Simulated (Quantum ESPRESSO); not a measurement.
Quantum ESPRESSO 7.5, DFT, PBE, plane waves, SSSP 1.1.2 efficiency PBE: zinc-blende InP with a vacancy, atoms displaced (P8In7), unrelaxed at the host's lattice constant, 15 atoms. Basis and mesh were picked for this test and aren't claimed converged.

```json
{
  "cell": "8.30, 8.30, 8.30 Å; 60, 60, 60°",
  "distance_to_the_nearest_atom": "2.15 to 2.53 Å",
  "task": "scf",
  "k mesh": "2×2×2",
  "ecutwfc": "45 Ry",
  "ecutrho": "360 Ry",
  "occupations": "smearing",
  "smearing": "gaussian",
  "degauss": "0.005 Ry",
  "conv_thr": "1.5e-08 Ry",
  "tprnfor": "true",
  "tstress": "false",
  "k-point pools (-nk)": "8",
  "diagonalization": "david (default)",
  "k-points computed": "8",
  "bands": "79",
  "electrons": "131",
  "G-vectors of the density": "314603",
  "FFT grid": "96×96×96"
}
```

One run each.

All on 8 ranks. Base settings, kept where nothing else is said: mixing_mode = plain (default), mixing_beta = 0.7 (default), mixing_ndim = 8 (default). The settings tried:
- mixing_mode = TF, mixing_beta = 0.4
- mixing_mode = TF, mixing_beta = 1
- mixing_mode = local-TF, mixing_beta = 0.2
- mixing_mode = local-TF, mixing_beta = 0.4
- mixing_mode = local-TF, mixing_beta = 0.1
- mixing_mode = TF, mixing_beta = 0.1
- mixing_beta = 1
- mixing_beta = 0.4
- mixing_ndim = 4
- mixing_beta = 0.1
- mixing_beta = 0.2
- mixing_ndim = 16
- mixing_mode = TF
- mixing_mode = local-TF
- mixing_ndim = 2
- mixing_mode = TF, mixing_beta = 0.2
- the base settings

Task: Name the extremes by SCF iterations: fewest, most, and any that don't converge.

Result: Fewest SCF iterations, with those close behind: mixing_mode = local-TF (11); mixing_mode = TF (12); mixing_mode = TF, mixing_beta = 1 (12); mixing_mode = local-TF, mixing_beta = 0.4 (13); the base settings (14); mixing_mode = TF, mixing_beta = 0.4 (14); mixing_ndim = 16 (14). Most among those that reach the base run's result: mixing_mode = TF, mixing_beta = 0.1 (27). No convergence: mixing_ndim = 2 (not converged after the 100 iterations allowed).

```tsv
setting	SCF iterations	end
mixing_mode = local-TF	11	converged
mixing_mode = TF	12	converged
mixing_mode = TF, mixing_beta = 1	12	converged
mixing_mode = local-TF, mixing_beta = 0.4	13	converged
the base settings	14	converged
mixing_mode = TF, mixing_beta = 0.4	14	converged
mixing_ndim = 16	14	converged
mixing_beta = 0.2	15	converged
mixing_beta = 0.4	15	converged
mixing_beta = 1	16	converged
mixing_mode = local-TF, mixing_beta = 0.2	16	converged
mixing_beta = 0.1	17	converged
mixing_mode = TF, mixing_beta = 0.2	20	converged
mixing_ndim = 4	20	converged
mixing_mode = local-TF, mixing_beta = 0.1	22	converged
mixing_mode = TF, mixing_beta = 0.1	27	converged
mixing_ndim = 2	100	not converged
```
